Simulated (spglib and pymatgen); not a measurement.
**KV(CuSe2)2 in Ama2**

Space group Ama2 (No. 40); a = 7.709 Å, b = 18.786 Å, c = 5.610 Å, α = β = γ = 90.00°

```json
[
 {"atom": "K", "site": "4b", "symmetry": "m..", "x": "0.2500", "y": "0.3150", "z": "0.4850"},
 {"atom": "V", "site": "4b", "symmetry": "m..", "x": "0.2500", "y": "0.1079", "z": "0.7499"},
 {"atom": "Cu", "site": "4a", "symmetry": "..2", "x": "0.0000", "y": "0.0000", "z": "0.7343"},
 {"atom": "Cu", "site": "4b", "symmetry": "m..", "x": "0.2500", "y": "0.1085", "z": "0.2506"},
 {"atom": "Se", "site": "8c", "symmetry": "1", "x": "0.0010", "y": "0.1100", "z": "0.5122"},
 {"atom": "Se", "site": "4b", "symmetry": "m..", "x": "0.2500", "y": "0.0046", "z": "0.9946"},
 {"atom": "Se", "site": "4b", "symmetry": "m..", "x": "0.2500", "y": "0.2090", "z": "0.9830"}
]
```

Expand the sites to the full conventional cell.

32 atoms, in fractional coordinates:

```tsv
atom	x	y	z
K	0.2500	0.3150	0.4850
K	0.2500	0.8150	0.9850
K	0.7500	0.1850	0.9850
K	0.7500	0.6850	0.4850
V	0.2500	0.1079	0.7499
V	0.2500	0.6079	0.2499
V	0.7500	0.3921	0.2499
V	0.7500	0.8921	0.7499
Cu	0.0000	0.0000	0.7343
Cu	0.0000	0.5000	0.2343
Cu	0.5000	0.0000	0.7343
Cu	0.5000	0.5000	0.2343
Cu	0.2500	0.1085	0.2506
Cu	0.2500	0.6085	0.7506
Cu	0.7500	0.3915	0.7506
Cu	0.7500	0.8915	0.2506
Se	0.0010	0.1100	0.5122
Se	0.0010	0.6100	0.0122
Se	0.4990	0.1100	0.5122
Se	0.4990	0.6100	0.0122
Se	0.5010	0.3900	0.0122
Se	0.5010	0.8900	0.5122
Se	0.9990	0.3900	0.0122
Se	0.9990	0.8900	0.5122
Se	0.2500	0.0046	0.9946
Se	0.2500	0.5046	0.4946
Se	0.7500	0.4954	0.4946
Se	0.7500	0.9954	0.9946
Se	0.2500	0.2090	0.9830
Se	0.2500	0.7090	0.4830
Se	0.7500	0.2910	0.4830
Se	0.7500	0.7910	0.9830
```

Coordinates from mp-10091 of the Materials Project (computed, not measured). Analysis: spglib and pymatgen, 0.01 Å.
